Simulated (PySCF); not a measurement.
Gas-phase reaction: 2 CH3SiH2 + H2 ⇌ 2 CH3SiH3

Computed with PySCF and rigid-rotor harmonic-oscillator thermochemistry at 1 bar. † marks an energy on the PBE0/def2-TZVP geometry and frequencies; other levels use their own. MP2 freezes the core. 6-31G* has spherical d functions here. Open shells (unrestricted): CH3SiH2 (multiplicity 2); the rest are closed-shell singlets. B3LYP is the form with VWN-RPA correlation. CH3SiH2: computed as isolated molecules; such fragments, hydroxides, amides, oligomers or adducts are transient or little studied in the gas. MP2 isn't extrapolated to the basis-set limit.

```json
[
 {"level": "B3LYP/6-31G*", "ΔH°(298 K), kJ": "…"},
 {"level": "B3LYP/def2-TZVP†", "ΔH°(298 K), kJ": "-324"},
 {"level": "HF/6-31G*", "ΔH°(298 K), kJ": "-282"},
 {"level": "M06-2X/def2-TZVP†", "ΔH°(298 K), kJ": "…"},
 {"level": "MP2/def2-SVP†", "ΔH°(298 K), kJ": "-329"},
 {"level": "MP2/def2-TZVPP†", "ΔH°(298 K), kJ": "…"},
 {"level": "PBE/def2-SVP", "ΔH°(298 K), kJ": "…"},
 {"level": "PBE/def2-TZVP†", "ΔH°(298 K), kJ": "-311"}
]
```

Q: Fill in the missing entries.

A: 
- B3LYP/6-31G*, ΔH°(298 K), kJ: -322
- M06-2X/def2-TZVP†, ΔH°(298 K), kJ: -321
- MP2/def2-TZVPP†, ΔH°(298 K), kJ: -336
- PBE/def2-SVP, ΔH°(298 K), kJ: -318
